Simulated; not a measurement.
# ZrCd in the Bh ordering: electron–phonon coupling and resistivity, part 5 of 5

Aim: how strongly do electrons couple to phonons in ZrCd in the Bh ordering, and what resistivity does that give?

DFT PBE, scalar-relativistic, plane waves, PAW.

So far, coupling constant λ: step 6 (coupling and resistivity: q 3×3×1, k 9×9×4, scattering …) 0.304. Also log mean phonon energy ħω_log (meV): step 6 12.7. The relaxed cell has a = 3.066, c = 5.384 Å (conventional setting).

The structure was built from a prototype and need not be the compound's stable phase.

## (7) Coupling and resistivity: q 3×3×2, k 12×12×6, scattering 18×18×8 (continued)

Some points of the scattering mesh along the symmetry lines, up to three branches each (those of largest λ), at most 39 rows; the frequencies are those of the scattering step, which can differ from the solved and plainly interpolated ones; single rows converge slowly. Mode couplings:

```
    q1      q2     q3  branch  ħω (meV)     λ_q  half width (meV)
0.4444  0.1111      0       3     16.11  0.0446            0.0152
0.4444  0.1111      0       4     17.04  0.0862            0.0329
0.4444  0.1111      0       5     17.24   0.114            0.0445
0.2222  0.2222      0       3     13.99  0.0972             0.025
0.2222  0.2222      0       4      16.2  0.0969            0.0334
0.2222  0.2222      0       6     20.08   0.102            0.0541
     0       0  0.125       1      1.73   0.149           5.83e-4
     0       0  0.125       2      1.73   0.149           5.83e-4
     0       0  0.125       3      4.31  0.0809           0.00197
0.1667       0    0.5       2      8.63  0.0829           0.00811
0.1667       0    0.5       3     10.23  0.0569           0.00781
0.1667       0    0.5       4     11.43  0.0533           0.00914
0.3889  0.2222    0.5       1      10.8  0.0278           0.00426
0.3889  0.2222    0.5       4     17.14  0.0888            0.0342
0.3889  0.2222    0.5       5     18.11  0.0634            0.0273
0.1667  0.1667    0.5       2     11.56  0.0269           0.00472
0.1667  0.1667    0.5       4      14.6  0.0411            0.0115
0.1667  0.1667    0.5       6     18.47  0.0649            0.0291
   0.5       0  0.375       2      10.4  0.0516           0.00733
   0.5       0  0.375       4     16.05  0.0988            0.0334
   0.5       0  0.375       5     16.58  0.0572            0.0206
0.3333  0.3333    0.5       2     11.24  0.0441           0.00731
0.3333  0.3333    0.5       4     16.79   0.114            0.0422
0.3333  0.3333    0.5       5     17.85  0.0678            0.0284
0.3333  0.3333      0       2     12.99   0.106            0.0234
0.3333  0.3333      0       4     16.98   0.316             0.119
0.3333  0.3333      0       5     17.74   0.218            0.0901
```

Largest shares of lambda; single rows converge slowly. Strongest modes:

```
     q1      q2     q3  star  branch  ħω (meV)     λ_q  half width (meV)
0.05556  0.3889  0.125    24       5      17.6  0.2239           0.09104
 0.2778  0.3333  0.125    24       4     17.29  0.1619           0.06358
0.05556  0.3889      0    12       5     17.62  0.2934            0.1195
0.05556  0.3889  0.125    24       3     15.12  0.1465           0.04397
 0.2222  0.3333  0.125    24       4     17.13  0.1432           0.05516
 0.2222  0.3333  0.125    24       5     18.89  0.1422           0.06663
 0.2778  0.3333  0.125    24       5        18  0.1304           0.05543
 0.1111  0.3333  0.375    24       4     15.34  0.1284           0.03966
```

300 K. Table of cumulative share of the conductivity by mean free path:

```
mean free path (nm)  along x  along z
               2.24  0.00215  0.00299
               2.51  0.00369  0.00537
               2.82  0.00595  0.00770
               3.16   0.0101   0.0113
               3.55   0.0216   0.0191
               3.98   0.0328   0.0354
               4.47   0.0449   0.0629
               5.01   0.0715   0.0827
               5.62   0.0966    0.127
               6.31    0.128    0.190
               7.08    0.170    0.248
               7.94    0.226    0.396
               8.91    0.325    0.549
                 10    0.471    0.707
               11.2    0.574    0.745
               12.6    0.654    0.807
               14.1    0.729    0.884
               15.8    0.896    0.985
               17.8    0.977        1
```

Resistivity by mesh:

```
   mesh  T (K)  mean rho (μΩ cm)
18x18x8     20           0.09198
18x18x8    300             22.54
18x18x8    800             65.61
  9x9x4     20           0.08517
  9x9x4    300             23.43
  9x9x4    800             69.96
```

Harmonic. Thermo, by row:

```
T (K)  F_vib (meV/atom)  S (J/mol-atom/K)  C_V (J/mol-atom/K)
    0              20.4                 0                   0
   50             19.44             6.218               12.01
  100             13.16             17.62               20.14
  150              1.66             26.34                22.6
  200            -13.78             32.99               23.58
  250             -32.3             38.31               24.06
  300            -53.33             42.72               24.32
  350            -76.47             46.48               24.48
  400            -101.4             49.76               24.59
  450              -128             52.66               24.66
  500            -155.9             55.26               24.71
  550            -185.2             57.62               24.75
  600            -215.6             59.78               24.78
  650            -247.1             61.76               24.81
  700            -279.6              63.6               24.83
  750              -313             65.31               24.84
  800            -347.3             66.92               24.85
  850            -382.4             68.42               24.86
  900            -418.2             69.84               24.87
  950            -454.7             71.19               24.88
 1000              -492             72.47               24.89
```

No LO-TO term; unit eigenvectors of the mass-weighted matrix. The modes at Γ (shares of kinetic energy by element, %):

```
mode  frequency (cm⁻¹)  symmetry  Cd %  Zr %
   1               0.0   unnamed    55    45
   2               0.0   unnamed    55    45
   3               0.0   unnamed    55    45
   4              81.2        E'    45    55
   5              81.2        E'    45    55
   6             162.5      A2''    45    55
```

Displacements in mode 5 (81.2 cm⁻¹), the largest set to 1:
```
Cd1 -0.81 -0.47  0.00
Zr2  1.00  0.58  0.00
```

Displacements in mode 6 (162.5 cm⁻¹), the largest set to 1:
```
Cd1  0.00  0.00 -0.81
Zr2  0.00  0.00  1.00
```

By its own test the run is not converged in the mesh. λ = 0.297 and 22.5 μΩ cm at 300 K, against 0.304 and 26.2 in the run with q 3×3×1, k 9×9×4, scattering 12×12×8 (-2.3 % and -14.0 %). By the run's own test λ moves by 14 % between its two finest scattering meshes. A coarser mesh gave an imaginary mode at a wavevector that this mesh lacks.

## (8) Results

| Property | Result |
| --- | --- |
| run | PBE, q 3×3×2, k 12×12×6, scattering 18×18×8 |
| coupling constant λ | 0.297 |
| log mean phonon energy ħω_log | 13.1 meV |
| states at the Fermi level | 0.418 states/eV/spin/cell |
| resistivity at 300 K | 16.5, 16.5, 34.5 μΩ cm (xx, yy, zz) |
| Drude plasma energy | 4.59, 4.59, 3.02 eV (xx, yy, zz) |
| resistivity times mean free path | 15.2, 15.2, 28.1 × 10⁻¹⁶ Ω m² (xx, yy, zz) |
| change between its two finest scattering meshes | λ 14 %, resistivity at 300 K 10 % |
| time of that run | 4.1 min |

In words: On the last rung that gave a resistivity at the base settings (q 3×3×2, k 12×12×6, scattering 18×18×8), ZrCd in the Bh ordering has λ = 0.30 and a phonon-limited resistivity of 22.5 μΩ cm at 300 K. The coupling constant from the curve is λ = 0.30; modes below 15.1 meV give half. The coupling is weak (λ = 0.30), so phonons raise the electrons' mass at the Fermi surface by about 30 %, if this value holds on finer meshes. The coarsest meshes gave an imaginary mode at a wavevector that the finer q mesh does not hold, so the instability is unseen there and not shown to be gone. By the run's own test λ moves by 14 % between the two scattering meshes. Values of ρ(T) under 50 K rest on the softest modes, mostly interpolated ones, and are the least sure of the table. The high-temperature form ρ = 2π k_B T λ_tr/(ħ ε₀ ω_p²) gives 16.8 μΩ cm along x at 300 K, against 16.5 from the Boltzmann equation. Conduction is anisotropic: the resistivity differs by a factor of 2.1 between the axes. The three lowest branches give 43 % of λ. By the run's own test, which takes the component that moves most, the resistivity at 300 K moves by 10 % between its two finest scattering meshes, so it is not converged. Only scattering by harmonic phonons counts; impurities, grain boundaries and thermal expansion are left out. The structure was built by hand as an ordered model, and its stability against other phases was not tested.

Measured cost of this study's runs, whether or not they are used above (PBE, ZrCd, 2 atoms, cutoff 420 eV), all on 4 threads of Arm Neoverse V2, shared host:

| run | k-mesh | q-mesh | dense mesh | runs | wall time |
| --- | --- | --- | --- | --- | --- |
| SCF | 6×6×4 | – | – | 1 | 0.47 s |
| cell relaxation | 12×12×6 | – | – | 2 | 6.1 to 6.8 s each |
| DFPT phonons | 6×6×3 | 2×2×1 | – | 1 | 5.7 s |
| DFPT phonons | 9×9×4 | 3×3×1 | – | 1 | 27 s |
| DFPT phonons and electron-phonon coupling | 9×9×4 | 3×3×1 | 12×12×8 | 1 | 52 s |
| DFPT phonons and electron-phonon coupling | 12×12×6 | 3×3×2 | 18×18×8 | 1 | 4.1 min |

[Logs are printed without paths, hosts, clocks, repeated set-up lines and the standing remarks that a program may print on its own settings, such as how far it seeks lower states.]

[Hosts, paths, dates, database ids (printed as entryN), source tags and the programs' standing remarks are cut or masked in the printed files.]
